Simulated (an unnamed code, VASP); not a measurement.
# NaSrI3 in two plane-wave programs

Aim: how closely do two programs agree when they are given the same cell, functional and k mesh? The cell is generated by rule, not measured, and may not be a known phase. The cell is taken from a series of runs on this material, whose earlier steps may have relaxed, scaled, displaced or heated it; both programs get it as it stands.

Main program and level: unnamed code; plane waves, with VASP 6.6.1 beside it; PBEsol.

The structure was built from a prototype and need not be the compound's stable phase.

## 1. The structure

Symmetry: Pm-3m, No. 221, cubic system. Conventional cell: a = 6.304 Å, b = 6.304 Å, c = 6.304 Å, α = 90.00°, β = 90.00°, γ = 90.00°. Nearest to Na lie 12 I at 4.46 Å. Nearest to Sr lie 6 I at 3.15 Å. I has 2 Sr at 3.15 Å nearest. It derives from I3Na1Sr1. Farther neighbours and most contacts between anions are not listed.

## 2. VASP: dielectric response, PBEsol

The response to a field tests empty states and converges slowly with the mesh.

Lines of VASP's logs that name or quote its potential files are left out.

Input file INCAR:

```
SYSTEM = NaSrI3
PREC = Accurate
ENCUT = 400
EDIFF = 1E-08
NELM = 120
ISMEAR = 0
SIGMA = 0.01
LREAL = .FALSE.
ALGO = Normal
GGA = PS
NBANDS = 25
LORBIT = 11
LWAVE = .FALSE.
LCHARG = .FALSE.
ISIF = 2
LEPSILON = .TRUE.
LASPH = .TRUE.
GGA_COMPAT = .FALSE.
EFERMI = MIDGAP
KPAR = 2
```

Input file POSCAR:

```
NaSrI3
1.0
    6.3036929043      0.0000000000      0.0000000000
    0.0000000000      6.3036929043      0.0000000000
    0.0000000000      0.0000000000      6.3036929043
Na Sr I
1 1 3
Direct
    0.0000000000      0.0000000000      0.0000000000
    0.5000000000      0.5000000000      0.5000000000
    0.5000000000      0.5000000000      0.0000000000
    0.5000000000      0.0000000000      0.5000000000
    0.0000000000      0.5000000000      0.5000000000
```

Input file KPOINTS:

```
Automatic mesh
0
Gamma
4 4 4
0 0 0
```

Potentials, in the order of the species: Na_pv, Sr_sv and I (PBE family, release 64).

The run is started by

```sh
$ mpirun -np 2 vasp_std
```

Numbers of over 12 decimals in the logs are rounded to 6 here.

What it wrote:

```text
[banner, memory and clock lines left out]
running    2 mpi-ranks, on    1 nodes
 distrk:  each k-point on    1 cores,    2 groups
 distr:  one band on    1 cores,    1 groups

 POSCAR found type information on POSCAR NaSrI
 POSCAR found :  3 types and       5 ions
|                                                                             |
|               ----> ADVICE to this user running VASP <----                  |
|                                                                             |
|     You enforced a specific xc type in the INCAR file but a different       |
|     [... a line on the potential file left out ...]
|     I HOPE YOU KNOW WHAT YOU ARE DOING!                                     |
|                                                                             |

 LDA part: xc-table for (Slater+PW92), standard interpolation
 POSCAR, INCAR and KPOINTS ok, starting setup
 FFT: planning ... GRIDC
 FFT: planning ... GRID_SOFT
 FFT: planning ... GRID
 WAVECAR not read
 entering main loop
       N       E                     dE             d eps       ncg     rms          rms(c)
DAV:   1     0.242051676961E+03    0.24205E+03   -0.14042E+04   564   0.102E+03
DAV:   2     0.965425035611E+01   -0.23240E+03   -0.22530E+03   608   0.249E+02
DAV:   3    -0.146765491333E+02   -0.24331E+02   -0.24284E+02   788   0.795E+01
DAV:   4    -0.155602090098E+02   -0.88366E+00   -0.88238E+00   790   0.147E+01
DAV:   5    -0.155869756861E+02   -0.26767E-01   -0.26764E-01   760   0.156E+00    0.198E+01
DAV:   6    -0.151648697124E+02    0.42211E+00   -0.40901E-01   654   0.278E+00    0.113E+01
DAV:   7    -0.149389807919E+02    0.22589E+00   -0.54082E-01   630   0.319E+00    0.100E+00
DAV:   8    -0.149225952609E+02    0.16386E-01   -0.32929E-02   741   0.945E-01    0.287E-01
DAV:   9    -0.149204433691E+02    0.21519E-02   -0.73704E-03   663   0.433E-01    0.197E-01
DAV:  10    -0.149203235584E+02    0.11981E-03   -0.18830E-03   654   0.191E-01    0.763E-02
DAV:  11    -0.149203950819E+02   -0.71524E-04   -0.43350E-04   622   0.104E-01    0.323E-02
DAV:  12    -0.149204164775E+02   -0.21396E-04   -0.43196E-05   750   0.332E-02    0.958E-03
DAV:  13    -0.149204170354E+02   -0.55784E-06   -0.20388E-06   695   0.678E-03    0.432E-03
DAV:  14    -0.149204180015E+02   -0.96610E-06   -0.14898E-06   704   0.682E-03    0.229E-03
DAV:  15    -0.149204180099E+02   -0.84092E-08   -0.64806E-08   712   0.133E-03
   1 F= -.14920418E+02 E0= -.14920418E+02  d E =0.000000E+00
 Linear response reoptimize wavefunctions to high precision
DAV:   1    -0.149204181126E+02   -0.10275E-06   -0.42376E-08   680   0.966E-04
DAV:   2    -0.149204181128E+02   -0.20282E-09   -0.19593E-09   472   0.240E-04
DAV:   3    -0.149204181129E+02   -0.16371E-10   -0.29741E-10   520   0.954E-05
 Linear response G [H, r] |phi>, progress :
  Direction:   1
       N       E                     dE             d eps       ncg     rms
RMM:   1    -0.147572734268E+03   -0.14757E+03    0.49872E+02   958   0.121E+02
RMM:   2    -0.139905755975E+03    0.76670E+01   -0.42365E+01   968   0.263E+01
RMM:   3    -0.140279616938E+03   -0.37386E+00   -0.59136E+00  1107   0.928E+00
RMM:   4    -0.140398778026E+03   -0.11916E+00   -0.10538E+00  1096   0.316E+00
RMM:   5    -0.140426034992E+03   -0.27257E-01   -0.25769E-01  1148   0.122E+00
RMM:   6    -0.140434005947E+03   -0.79710E-02   -0.21419E-02  1153   0.520E-01
RMM:   7    -0.140435803467E+03   -0.17975E-02   -0.16589E-02  1219   0.273E-01
RMM:   8    -0.140436508216E+03   -0.70475E-03   -0.45858E-03  1238   0.160E-01
RMM:   9    -0.140436800299E+03   -0.29208E-03   -0.39963E-03  1249   0.100E-01
RMM:  10    -0.140436914876E+03   -0.11458E-03   -0.14431E-03  1258   0.663E-02
RMM:  11    -0.140436965243E+03   -0.50366E-04    0.30714E-03  1247   0.449E-02
RMM:  12    -0.140436989310E+03   -0.24068E-04    0.76911E-04  1233   0.322E-02
RMM:  13    -0.140436999160E+03   -0.98498E-05   -0.69128E-04  1230   0.237E-02
RMM:  14    -0.140437004704E+03   -0.55442E-05    0.33963E-04  1214   0.184E-02
RMM:  15    -0.140437006066E+03   -0.13617E-05    0.13560E-04  1223   0.151E-02
RMM:  16    -0.140437007527E+03   -0.14607E-05    0.66396E-04  1226   0.129E-02
RMM:  17    -0.140437007901E+03   -0.37399E-06    0.28825E-05  1214   0.115E-02
RMM:  18    -0.140437008388E+03   -0.48768E-06    0.35211E-04  1206   0.106E-02
RMM:  19    -0.140437008717E+03   -0.32897E-06   -0.27829E-04  1213   0.999E-03
RMM:  20    -0.140437007716E+03    0.10012E-05    0.29483E-04  1222   0.962E-03
RMM:  21    -0.140437008601E+03   -0.88490E-06    0.11698E-05  1225   0.935E-03
RMM:  22    -0.140437008057E+03    0.54397E-06    0.26553E-04  1231   0.920E-03
 Linear response G [H, r] |phi>, progress :
  Direction:   2
       N       E                     dE             d eps       ncg     rms
[...]
dielectric tensor                  component  2 :    -0.175     3.680    -0.154
 Linear response to external field (no local field effect), progress :
  Direction:   3
       N       E                     dE             d eps       ncg     rms          rms(c)
RMM:   1    -0.202967658827E+01   -0.20297E+01   -0.58104E+00   964   0.515E+00
RMM:   2    -0.209693593714E+01   -0.67259E-01   -0.27225E-01  1049   0.137E+00
RMM:   3    -0.210746231900E+01   -0.10526E-01   -0.43434E-02  1084   0.434E-01
[...]
RMM:   1    -0.172788107046E+01   -0.17279E+01   -0.46886E+00  1758   0.481E+00
RMM:   2    -0.177781539310E+01   -0.49934E-01   -0.20609E-01  1835   0.123E+00    0.300E+00
RMM:   3    -0.158295180175E+01    0.19486E+00   -0.30904E-01  1502   0.180E+00    0.147E+00
RMM:   4    -0.161718636576E+01   -0.34235E-01   -0.35520E-01  1555   0.186E+00    0.413E-01
RMM:   5    -0.168666655198E+01   -0.69480E-01   -0.29691E-02  1693   0.630E-01    0.131E-01
RMM:   6    -0.168880160740E+01   -0.21351E-02   -0.71883E-03  1931   0.224E-01    0.116E-01
RMM:   7    -0.169151302976E+01   -0.27114E-02   -0.11640E-03  1811   0.953E-02    0.799E-02
RMM:   8    -0.169703559661E+01   -0.55226E-02   -0.73046E-04  1715   0.913E-02    0.188E-02
RMM:   9    -0.169728731660E+01   -0.25172E-03   -0.39086E-04  1912   0.350E-02    0.970E-03
RMM:  10    -0.169757927999E+01   -0.29196E-03   -0.17026E-04  1776   0.221E-02    0.588E-03
RMM:  11    -0.169725445262E+01    0.32483E-03   -0.69051E-05  1819   0.114E-02    0.240E-03
RMM:  12    -0.169720639813E+01    0.48054E-04   -0.39786E-05  2026   0.605E-03    0.168E-03
RMM:  13    -0.169717762562E+01    0.28773E-04   -0.25682E-05  1942   0.381E-03    0.163E-03
RMM:  14    -0.169719122860E+01   -0.13603E-04   -0.14870E-05  1943   0.281E-03    0.754E-04
[...]
RMM:  21    -0.169719713439E+01    0.69038E-06   -0.34901E-06  1918   0.852E-04    0.288E-04
RMM:  22    -0.169719653794E+01    0.59644E-06   -0.22382E-06  1833   0.821E-04    0.266E-04
RMM:  23    -0.169719547512E+01    0.10628E-05   -0.18083E-06  1849   0.809E-04    0.199E-04
RMM:  24    -0.169719477383E+01    0.70128E-06   -0.19958E-06  1789   0.797E-04    0.159E-04
RMM:  25    -0.169719372405E+01    0.10498E-05   -0.11655E-06  1849   0.795E-04    0.741E-05
RMM:  26    -0.169719339583E+01    0.32823E-06   -0.16434E-06  1749   0.783E-04    0.510E-05
RMM:  27    -0.169719304116E+01    0.35466E-06   -0.10198E-06  1750   0.781E-04    0.200E-05
RMM:  28    -0.169719282839E+01    0.21277E-06   -0.66979E-07  1745   0.777E-04    0.740E-06
 change of polarisation eV/A/(eV/A) component  1 :     3.031    -0.187    -0.167
 dielectric tensor                  component  1 :     3.189    -0.135    -0.121
 Linear response to external field, progress :
  Direction:   2
       N       E                     dE             d eps       ncg     rms          rms(c)
RMM:   1    -0.172827979870E+01   -0.17283E+01   -0.46926E+00  1756   0.480E+00
RMM:   2    -0.177773724649E+01   -0.49457E-01   -0.20422E-01  1835   0.123E+00    0.299E+00
RMM:   3    -0.158295393297E+01    0.19478E+00   -0.30943E-01  1498   0.180E+00    0.147E+00
RMM:   4    -0.161730088154E+01   -0.34347E-01   -0.35657E-01  1554   0.186E+00    0.413E-01
RMM:   5    -0.168676900035E+01   -0.69468E-01   -0.29640E-02  1690   0.630E-01    0.129E-01
RMM:   6    -0.168880796897E+01   -0.20390E-02   -0.70378E-03  1924   0.223E-01    0.117E-01
RMM:   7    -0.169136827498E+01   -0.25603E-02   -0.12939E-03  1827   0.945E-02    0.817E-02
RMM:   8    -0.169702716466E+01   -0.56589E-02   -0.11354E-03  1713   0.931E-02    0.195E-02
RMM:   9    -0.169726607202E+01   -0.23891E-03   -0.40822E-04  1931   0.353E-02    0.102E-02
RMM:  10    -0.169756364353E+01   -0.29757E-03   -0.17737E-04  1767   0.223E-02    0.561E-03
RMM:  11    -0.169723797709E+01    0.32567E-03   -0.75627E-05  1827   0.117E-02    0.257E-03
RMM:  12    -0.169719150942E+01    0.46468E-04   -0.28148E-05  2035   0.622E-03    0.179E-03
RMM:  13    -0.169716194693E+01    0.29562E-04   -0.13356E-05  1929   0.397E-03    0.157E-03
RMM:  14    -0.169717495550E+01   -0.13009E-04   -0.14068E-05  1955   0.298E-03    0.770E-04
[...]
RMM:  22    -0.169717987540E+01    0.49360E-06   -0.23126E-06  1823   0.102E-03    0.176E-04
RMM:  23    -0.169717932657E+01    0.54883E-06   -0.10244E-06  1836   0.993E-04    0.144E-04
RMM:  24    -0.169717888324E+01    0.44334E-06   -0.11679E-06  1832   0.988E-04    0.127E-04
RMM:  25    -0.169717838230E+01    0.50094E-06   -0.14224E-06  1800   0.975E-04    0.892E-05
RMM:  26    -0.169717800077E+01    0.38152E-06   -0.50407E-07  1765   0.968E-04    0.428E-05
RMM:  27    -0.169717781137E+01    0.18941E-06   -0.26166E-06  1769   0.964E-04    0.259E-05
RMM:  28    -0.169717762013E+01    0.19124E-06   -0.11852E-06  1760   0.962E-04    0.153E-05
RMM:  29    -0.169717757724E+01    0.42893E-07   -0.14867E-06  1731   0.961E-04    0.617E-06
 change of polarisation eV/A/(eV/A) component  2 :    -0.187     3.031    -0.167
 dielectric tensor                  component  2 :    -0.135     3.189    -0.121
 Linear response to external field, progress :
  Direction:   3
       N       E                     dE             d eps       ncg     rms          rms(c)
RMM:   1    -0.172826523152E+01   -0.17283E+01   -0.46924E+00  1745   0.479E+00
RMM:   2    -0.177773175705E+01   -0.49467E-01   -0.20265E-01  1828   0.122E+00    0.300E+00
RMM:   3    -0.158305595908E+01    0.19468E+00   -0.30972E-01  1493   0.180E+00    0.147E+00
RMM:   4    -0.161751902143E+01   -0.34463E-01   -0.35818E-01  1550   0.186E+00    0.413E-01
RMM:   5    -0.168663050713E+01   -0.69111E-01   -0.29937E-02  1681   0.627E-01    0.129E-01
RMM:   6    -0.168887327756E+01   -0.22428E-02   -0.66444E-03  1918   0.219E-01    0.113E-01
RMM:   7    -0.169172349980E+01   -0.28502E-02   -0.12835E-03  1806   0.950E-02    0.765E-02
RMM:   8    -0.169717794222E+01   -0.54544E-02   -0.77000E-04  1712   0.911E-02    0.203E-02
RMM:   9    -0.169727661327E+01   -0.98671E-04   -0.19182E-04  1928   0.338E-02    0.904E-03
RMM:  10    -0.169757401342E+01   -0.29740E-03   -0.12419E-04  1770   0.218E-02    0.483E-03
RMM:  11    -0.169724192939E+01    0.33208E-03   -0.51687E-05  1823   0.113E-02    0.279E-03
RMM:  12    -0.169720745672E+01    0.34473E-04   -0.15073E-05  2022   0.594E-03    0.165E-03
RMM:  13    -0.169718460682E+01    0.22850E-04   -0.18579E-05  1942   0.358E-03    0.146E-03
RMM:  14    -0.169719013018E+01   -0.55234E-05   -0.10180E-05  1965   0.264E-03    0.686E-04
RMM:  15    -0.169718736735E+01    0.27628E-05   -0.90902E-06  2009   0.176E-03    0.563E-04
RMM:  16    -0.169718713488E+01    0.23248E-06   -0.61586E-06  1943   0.133E-03    0.752E-04
RMM:  17    -0.169719169151E+01   -0.45566E-05   -0.69734E-06  1924   0.110E-03    0.651E-04
 change of polarisation eV/A/(eV/A) component  3 :    -0.087    -0.267     3.031
 dielectric tensor                  component  3 :    -0.063    -0.193     3.189
 Born effective charges drift removed
```

From OUTCAR (step 2):

```text
ion  position               nearest neighbor table
   1  0.000  0.000  0.000-
   2  0.500  0.500  0.500-   3 3.15   4 3.15   5 3.15   3 3.15   4 3.15   5 3.15
   3  0.500  0.500  0.000-   2 3.15   2 3.15
   4  0.500  0.000  0.500-   2 3.15   2 3.15
   5  0.000  0.500  0.500-   2 3.15   2 3.15

  LATTYP: Found a simple cubic cell.
 ALAT       =     6.3036929043

 Subroutine GETGRP returns: Found 48 space group operations
 (whereof 48 operations were pure point group operations)

The static configuration has the point symmetry O_h .

 Found     10 irreducible k-points:

   k-points           NKPTS =     10   k-points in BZ     NKDIM =     10   number of bands    NBANDS=     25

   dimension x,y,z NGX =    42 NGY =   42 NGZ =   42
   dimension x,y,z NGXF=    84 NGYF=   84 NGZF=   84

   ENCUT  =  400.0 eV  29.40 Ry    5.42 a.u.  10.28 10.28 10.28*2*pi/ulx,y,z

   NELECT =      38.0000    total number of electrons

 k-points in reciprocal lattice and weights: Automatic mesh
   0.00000000  0.00000000  0.00000000       0.016
   0.25000000  0.00000000  0.00000000       0.094
   0.50000000  0.00000000  0.00000000       0.047
   0.25000000  0.25000000  0.00000000       0.188
   0.50000000  0.25000000  0.00000000       0.188
   0.50000000  0.50000000  0.00000000       0.047
   0.25000000  0.25000000  0.25000000       0.125
   0.50000000  0.25000000  0.25000000       0.188
   0.50000000  0.50000000  0.25000000       0.094
   0.50000000  0.50000000  0.50000000       0.016

 average (electrostatic) potential at core
       1 -50.4315       2 -39.5334       3 -94.0971       4 -94.0971       5 -94.0971

  Total       -0.0354229     -0.0354229     -0.0354229     -0.0000000     -0.0000000      0.0000000
  in kB       -0.2265740     -0.2265740     -0.2265740     -0.0000000     -0.0000000      0.0000000
  external PRESSURE =      -0.2265740 kB  Pullay stress =       0.0000000 kB

  energy-cutoff  :      400.00
  volume of cell :      250.49
      direct lattice vectors                 reciprocal lattice vectors
     6.303692904  0.000000000  0.000000000     0.158637170  0.000000000  0.000000000
     0.000000000  6.303692904  0.000000000     0.000000000  0.158637170  0.000000000
     0.000000000  0.000000000  6.303692904     0.000000000  0.000000000  0.158637170

 POSITION                                       TOTAL-FORCE (eV/Angst)
 -----------------------------------------------------------------------------------
      0.00000      0.00000      0.00000         0.000000      0.000000      0.000000
      3.15185      3.15185      3.15185         0.000000      0.000000      0.000000
      3.15185      3.15185      0.00000         0.000000      0.000000      0.000000
      3.15185      0.00000      3.15185         0.000000      0.000000      0.000000
      0.00000      3.15185      3.15185         0.000000      0.000000      0.000000
 -----------------------------------------------------------------------------------
    total drift:                                0.000000     -0.000000      0.000000

 MACROSCOPIC STATIC DIELECTRIC TENSOR (including local field effects in DFT)
 ------------------------------------------------------
           3.189297    -0.000000    -0.000000
          -0.000000     3.189297     0.000000
          -0.000000    -0.000000     3.189297
 ------------------------------------------------------

 PIEZOELECTRIC TENSOR (including local field effects)  for field in x, y, z        (C/m^2)
          XX          YY          ZZ          XY          YZ          ZX
  --------------------------------------------------------------------------------
  x     0.00000     0.00000     0.00000     0.00000     0.00000     0.00000
  y     0.00000     0.00000     0.00000     0.00000     0.00000     0.00000
  z     0.00000     0.00000     0.00000     0.00000     0.00000     0.00000

 BORN EFFECTIVE CHARGES (including local field effects) (in |e|, cummulative output)
 ---------------------------------------------------------------------------------
 ion    1
    1     1.43690     0.00000    -0.00000
    2    -0.00000     1.43690    -0.00000
    3     0.00000     0.00000     1.43690
 ion    2
    1     2.47994     0.00000     0.00000
    2    -0.00000     2.47994     0.00000
    3    -0.00000    -0.00000     2.47994
 ion    3
    1    -0.88086     0.00000     0.00000
    2     0.00000    -0.88086    -0.00000
    3     0.00000     0.00000    -2.15513
 ion    4
    1    -0.88086     0.00000    -0.00000
    2    -0.00000    -2.15513    -0.00000
    3    -0.00000     0.00000    -0.88086
 ion    5
    1    -2.15513    -0.00000    -0.00000
    2     0.00000    -0.88086    -0.00000
    3     0.00000     0.00000    -0.88086
```

(Part 1 of 2 ends here.)

[Lines on the potential files, build, host, timing and source positions are cut from VASP's logs without a mark.]

[Logs are printed without paths, hosts, clocks, repeated set-up lines and the standing remarks that a program may print on its own settings, such as how far it seeks lower states.]

[Hosts, paths, dates, database ids (printed as entryN), source tags and the programs' standing remarks are cut or masked in the printed files.]

[VASP runs that did not converge can be left out without a line of their own.]
